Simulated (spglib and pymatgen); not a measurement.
```cif
data_Cl24Cs8Pd8
_chemical_formula_sum 'Cs8 Pd8 Cl24'
_space_group_name_H-M_alt 'Ibam'
_space_group_IT_number 72
_space_group_name_Hall '-I 2 2c'
_cell_length_a 10.63350
_cell_length_b 13.80056
_cell_length_c 8.67503
_cell_angle_alpha 90.000
_cell_angle_beta 90.000
_cell_angle_gamma 90.000
loop_
_atom_site_label
_atom_site_type_symbol
_atom_site_symmetry_multiplicity
_atom_site_Wyckoff_symbol
_atom_site_fract_x
_atom_site_fract_y
_atom_site_fract_z
_atom_site_occupancy
Cs1 Cs 8 g 0.00000 0.32403 0.25000 1
Pd1 Pd 8 j 0.14561 0.05187 0.50000 1
Cl1 Cl 8 j 0.06246 0.10499 0.00000 1
Cl2 Cl 8 j 0.34740 0.00441 0.00000 1
Cl3 Cl 8 j 0.28148 0.29191 0.00000 1
```

**Question.** Compute the powder pattern for Cu Kα radiation (λ = 1.54184 Å).

**Answer.** Simulated powder pattern, Cu Kα, λ = 1.54184 Å (kinematic, ideal powder, no thermal factors, no anomalous dispersion; the 30 strongest lines at most, above 1 %, up to 2θ = 90°):

| 2θ (°) | I/Imax (%) | hkl |
|---|---|---|
| 16.67 | 20 | (200) |
| 18.43 | 32 | (121) |
| 20.48 | 18 | (002) |
| 21.04 | 57 | (130) |
| 21.09 | 21 | (220) |
| 23.06 | 100 | (112) |
| 24.24 | 85 | (022) |
| 25.95 | 28 | (310) |
| 26.52 | 67 | (202) |
| 27.63 | 12 | (231) |
| 29.53 | 53 | (132) |
| 29.56 | 19 | (222) |
| 30.90 | 13 | (240) |
| 31.87 | 17 | (330) |
| 33.54 | 24 | (150) |
| 36.21 | 37 | (420) |
| 38.17 | 22 | (251) |
| 38.18 | 32 | (332) |
| 39.77 | 36 | (402) |
| 41.49 | 18 | (161) |
| 41.64 | 36 | (004) |
| 44.59 | 12 | (062) |
| 47.11 | 14 | (134) |
| 47.93 | 16 | (262) |
| 48.72 | 10 | (253) |
| 51.57 | 17 | (541)+(600) |
| 51.84 | 15 | (532) |
| 54.50 | 11 | (154) |
| 56.35 | 19 | (424) |
| 57.76 | 13 | (622) |

Structure: Materials Project mp-29882, relaxed with DFT. (spglib and pymatgen; tolerance 0.01 Å.)
